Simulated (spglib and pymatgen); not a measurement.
The cell below is in an arbitrary setting: basis, origin, orientation and order of atoms are not standard.

```yaml
crystal:
  lattice:
    - [0.00000, 3.90897, 10.70206]
    - [0.00000, 0.00000, -10.70206]
    - [-8.02108, 3.90897, 0.00000]
  atoms:
    - { symbol: Ca, position: [0.64324, 0.72379, 0.07140] }
    - { symbol: Ca, position: [0.14324, 0.99445, 0.57140] }
    - { symbol: Ca, position: [0.90810, 0.48865, 0.30654] }
    - { symbol: Ca, position: [0.40810, 0.75931, 0.80654] }
    - { symbol: Ge, position: [0.93855, 0.83367, 0.27609] }
    - { symbol: Ge, position: [0.11279, 0.64943, 0.60185] }
    - { symbol: Ge, position: [0.61279, 0.00791, 0.10185] }
    - { symbol: Ge, position: [0.00251, 0.28266, 0.21213] }
    - { symbol: Ge, position: [0.43855, 0.47519, 0.77609] }
    - { symbol: Ge, position: [0.54883, 0.32898, 0.16581] }
    - { symbol: Ge, position: [0.50251, 0.15412, 0.71213] }
    - { symbol: Ge, position: [0.04883, 0.20044, 0.66581] }
    - { symbol: Li, position: [0.28211, 0.60899, 0.43253] }
    - { symbol: Li, position: [0.26923, 0.09611, 0.94541] }
    - { symbol: Li, position: [0.78211, 0.38699, 0.93253] }
    - { symbol: Li, position: [0.76923, 0.87411, 0.44541] }
```

Problem. What is the symmetry of this crystal? Give space group, standard cell and sites.

Solution. Orthorhombic, point group mmm, Pearson symbol oP16; the primitive cell holds 16 atoms. Sites, in one of the equivalent choices of origin:

Space group Pnma (No. 62); a = 8.021 Å, b = 3.909 Å, c = 10.702 Å, α = 90.00°, β = 90.00°, γ = 90.00°

```json
[
 {"atom": "Li", "site": "4c", "symmetry": ".m.", "x": "0.4936", "y": "0.2500", "z": "0.1110"},
 {"atom": "Ca", "site": "4c", "symmetry": ".m.", "x": "0.1324", "y": "0.2500", "z": "0.8647"},
 {"atom": "Ge", "site": "4c", "symmetry": ".m.", "x": "0.2268", "y": "0.2500", "z": "0.5643"},
 {"atom": "Ge", "site": "4c", "symmetry": ".m.", "x": "0.1629", "y": "0.2500", "z": "0.1792"}
]
```

Coordinates from mp-13917 of the Materials Project (computed, not measured). (spglib and pymatgen; tolerance 0.01 Å.)
